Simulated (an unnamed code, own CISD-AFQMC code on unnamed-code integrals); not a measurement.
CHF, SMILES `[CH]F` (excited triplet) (charge 0, multiplicity 3). This triplet is an excited state, 0.67 eV above the relaxed singlet at the level composite: frozen-core CCSD(T) with HF/cc-pV5Z and the correlation energy extrapolated as X^-3 from cc-pVQZ and cc-pV5Z, plus phaseless AFQMC minus CCSD(T) in cc-pVTZ // PBE0-D3(BJ)/def2-TZVP (unnamed code), with a statistical error of ±0.01 eV.

Z-matrix (Å, degrees):
```
C
F 1 1.3048
H 1 1.0888 2 121.84
```
Charge 0, spin multiplicity 3.

Frozen-core energies in cc-pVTZ from the unnamed code at a geometry from PBE0-D3(BJ)/def2-TZVP; the HF reference has <S^2> = 2.01 and the T1 diagnostic is 0.019.

| level | energy (Ha) |
|---|---|
| HF | -137.82124 |
| MP2 | -138.18081 |
| CCSD | -138.19443 |
| CCSD(T) | -138.20595 |

**Question.** Estimate the energies of CCSDT, phaseless AFQMC, CISD trial (own CISD-AFQMC code on the unnamed code integrals; ±0.22 mHa) and CCSDT(Q), and give each level's difference from CCSDT(Q).

**Answer.** 
```tsv
level	energy (Ha)	difference from CCSDT(Q) (mHa)
MP2	-138.18081	26.09
CCSD	-138.19443	12.47
CCSD(T)	-138.20595	0.95
CCSDT	-138.20652	0.38
phaseless AFQMC, CISD trial (own CISD-AFQMC code on the unnamed code integrals; ±0.22 mHa)	-138.20635	0.55
CCSDT(Q)	-138.20690	0.00
```
